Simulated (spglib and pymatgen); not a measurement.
Space group Ibam (No. 72); a = 6.633 Å, b = 13.038 Å, c = 15.548 Å, α = β = γ = 90.00°

```tsv
atom	site	symmetry	x	y	z
Cs	8j	..m	0.2660	0.3777	0.0000
Mn	8g	.2.	0.0000	0.2364	0.2500
Mn	4b	222	0.0000	0.5000	0.2500
Te	16k	1	0.2709	0.1304	0.1483
```

**Question.** Compute the powder pattern for Co Kα radiation (λ = 1.79026 Å).

**Answer.** Simulated powder pattern, Co Kα, λ = 1.79026 Å (kinematic, ideal powder, no thermal factors, no anomalous dispersion; the 30 strongest lines at most, above 1 %, up to 2θ = 90°):

```json
[
 {"2θ (°)": "21.93", "I/Imax (%)": "2.6", "hkl": "(112)"},
 {"2θ (°)": "29.98", "I/Imax (%)": "100", "hkl": "(123)"},
 {"2θ (°)": "31.31", "I/Imax (%)": "14", "hkl": "(200)"},
 {"2θ (°)": "31.88", "I/Imax (%)": "14", "hkl": "(040)"},
 {"2θ (°)": "34.13", "I/Imax (%)": "5.8", "hkl": "(202)"},
 {"2θ (°)": "34.65", "I/Imax (%)": "5.3", "hkl": "(042)"},
 {"2θ (°)": "39.41", "I/Imax (%)": "2.0", "hkl": "(134)"},
 {"2θ (°)": "40.42", "I/Imax (%)": "4.8", "hkl": "(006)"},
 {"2θ (°)": "40.52", "I/Imax (%)": "7.1", "hkl": "(125)"},
 {"2θ (°)": "41.56", "I/Imax (%)": "3.9", "hkl": "(204)"},
 {"2θ (°)": "42.00", "I/Imax (%)": "3.8", "hkl": "(044)"},
 {"2θ (°)": "45.29", "I/Imax (%)": "25", "hkl": "(240)"},
 {"2θ (°)": "52.00", "I/Imax (%)": "13", "hkl": "(206)"},
 {"2θ (°)": "52.37", "I/Imax (%)": "13", "hkl": "(046)"},
 {"2θ (°)": "54.85", "I/Imax (%)": "3.5", "hkl": "(008)"},
 {"2θ (°)": "54.91", "I/Imax (%)": "17", "hkl": "(323)"},
 {"2θ (°)": "55.63", "I/Imax (%)": "17", "hkl": "(163)"},
 {"2θ (°)": "62.30", "I/Imax (%)": "5.3", "hkl": "(246)"},
 {"2θ (°)": "62.71", "I/Imax (%)": "2.0", "hkl": "(165)"},
 {"2θ (°)": "65.34", "I/Imax (%)": "3.7", "hkl": "(400)"},
 {"2θ (°)": "66.63", "I/Imax (%)": "3.9", "hkl": "(080)"},
 {"2θ (°)": "67.11", "I/Imax (%)": "5.1", "hkl": "(129)"},
 {"2θ (°)": "73.79", "I/Imax (%)": "5.4", "hkl": "(248)"},
 {"2θ (°)": "74.15", "I/Imax (%)": "6.8", "hkl": "(363)"},
 {"2θ (°)": "75.47", "I/Imax (%)": "2.4", "hkl": "(280)"},
 {"2θ (°)": "82.89", "I/Imax (%)": "4.1", "hkl": "(1 2 11)"},
 {"2θ (°)": "84.40", "I/Imax (%)": "2.6", "hkl": "(329)"},
 {"2θ (°)": "85.00", "I/Imax (%)": "2.8", "hkl": "(169)"},
 {"2θ (°)": "88.41", "I/Imax (%)": "5.2", "hkl": "(446)"},
 {"2θ (°)": "89.30", "I/Imax (%)": "5.5", "hkl": "(286)+(358)"}
]
```

The structure is the DFT-relaxed one (GGA, GGA+U or r2SCAN) of Materials Project entry mp-5927. By spglib and pymatgen, symprec 0.01 Å.
